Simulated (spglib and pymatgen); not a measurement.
This cell was written in a non-standard basis with a shifted origin.

```
YbI2O
1.0
    0.00000     0.00000    11.46804
   -8.76074    -5.12551     0.00000
    8.76074     0.00000    11.46804
I O Yb
8 4 4
Direct
  0.58409   0.46428   0.37950
  0.86737   0.46428   0.87950
  0.02739   0.96428   0.43620
  0.75094   0.96428   0.24350
  0.92224   0.46428   0.57220
  0.14382   0.46428   0.07220
  0.31067   0.96428   0.93620
  0.97252   0.96428   0.74350
  0.52145   0.96428   0.46299
  0.37331   0.46428   0.85271
  0.13173   0.46428   0.35271
  0.76303   0.96428   0.96299
  0.40776   0.46428   0.12818
  0.34842   0.96428   0.68752
  0.48700   0.96428   0.18752
  0.54634   0.46428   0.62818
```

Question: What is the symmetry of this crystal? Give space group, standard cell and sites.

Answer: Orthorhombic, point group mmm, Pearson symbol oP16; the primitive cell holds 16 atoms. Sites, in one of the equivalent choices of origin:

Space group Pnma (No. 62); a = 8.7607 Å, b = 5.1255 Å, c = 11.4680 Å, α = β = γ = 90.00°

| atom | site | symmetry | x | y | z |
|---|---|---|---|---|---|
| Yb | 4c | .m. | 0.2203 | 0.2500 | 0.0693 |
| I | 4c | .m. | 0.0283 | 0.7500 | 0.1416 |
| I | 4c | .m. | 0.1643 | 0.2500 | 0.3892 |
| O | 4c | .m. | 0.4449 | 0.2500 | 0.1208 |

Structure: Materials Project mp-1188247, relaxed with DFT. Analysis: spglib and pymatgen, 0.01 Å.
